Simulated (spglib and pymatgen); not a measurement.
```
Cs2KLaCl6
1.0
    0.00000     5.81173     5.81173
    5.81173     0.00000     5.81173
    5.81173     5.81173     0.00000
K Cs La Cl
1 2 1 6
Direct
  0.50000   0.50000   0.50000
  0.75000   0.75000   0.75000
  0.25000   0.25000   0.25000
  0.00000   0.00000   0.00000
  0.76105   0.23895   0.23895
  0.23895   0.76105   0.76105
  0.23895   0.76105   0.23895
  0.76105   0.23895   0.76105
  0.23895   0.23895   0.76105
  0.76105   0.76105   0.23895
```

Q: Give the reciprocal lattice vectors (with 2π) and the volume of the Brillouin zone.

A: rows in 1/Å:
```
-0.5406   0.5406   0.5406
 0.5406  -0.5406   0.5406
 0.5406   0.5406  -0.5406
```

Zone volume 0.6318 Å⁻³.

Q: How many irreducible k-points remain of a Γ-centred 6×6×6 mesh, with time reversal?

A: 16 of 216.

Coordinates from mp-1113044 of the Materials Project (computed, not measured). Analysis: spglib and pymatgen, 0.01 Å.
